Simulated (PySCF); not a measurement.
SMILES FC(F)(F)c1ccccc1C(F)(F)F at its GFN2-xTB optimised geometry (Å):

```
18

F     -2.7824    -1.6044    -0.3677
C     -1.5128    -1.8285     0.0089
F     -1.0465    -2.7695    -0.8164
F     -1.5834    -2.3695     1.2357
C     -0.6990    -0.5550     0.0000
C     -1.3835     0.6537     0.0252
C     -0.6921     1.8525     0.0333
C      0.6909     1.8527     0.0168
C      1.3824     0.6540     0.0000
C      0.6980    -0.5550     0.0000
C      1.5110    -1.8285    -0.0343
F      2.7824    -1.6117     0.3403
F      1.0473    -2.7829     0.7767
F      1.5764    -2.3487    -1.2705
H     -2.4622     0.6510     0.0326
H     -1.2382     2.7826     0.0506
H      1.2370     2.7829     0.0181
H      2.4611     0.6515    -0.0073
```

Method: PBE0/def2-SVP in PySCF. Cells within 0.4 Å of a nucleus heavier than hydrogen are left out (blank, or x).

Map of the Laplacian of the electron density (e/bohr⁵), clipped to [-1.50, 1.50] on the plane z = 0.0 Å:

```
|55555555555555555555555555555|
|55555555555555555555555555555|
|55555555555555555555555555555|
|55555555555555555555555555555|
|55555555566666566666555555555|
|55555555666666666666655555555|
|55555555664166666046655555555|
|55555555664146664146655555555|
|555555556663x545x366655555555|
|55555556666xxx2xxx66665555555|
|55555566665255655256666555555|
|55555666557156665175556655555|
|5555566016xx66666xx6106655555|
|5555566444x4666664x4446655555|
|55555666665236663256666655555|
|555566666666xx4xx666666665555|
|555666666669xx3xx966666666555|
|55566899765346664356799866555|
|5556793876525666525678x976555|
|555679485xx6666666xx57x976555|
|5556689979x6666666x9799866555|
|55566666667776667876666666555|
|55556666667876668886666665555|
|55555556666766666766665555555|
|55555555666666666666655555555|
|55555555556665556665555555555|
|55555555555555555555555555555|
|55555555555555555555555555555|
|55555555555555555555555555555|
```
Scale: ten equal steps from -1.50 (start of '0') to 1.02 (end of '9'), in the order '0123456789'; x runs from -5.00 to 5.00, y from -5.00 (bottom) to 5.00 (top).
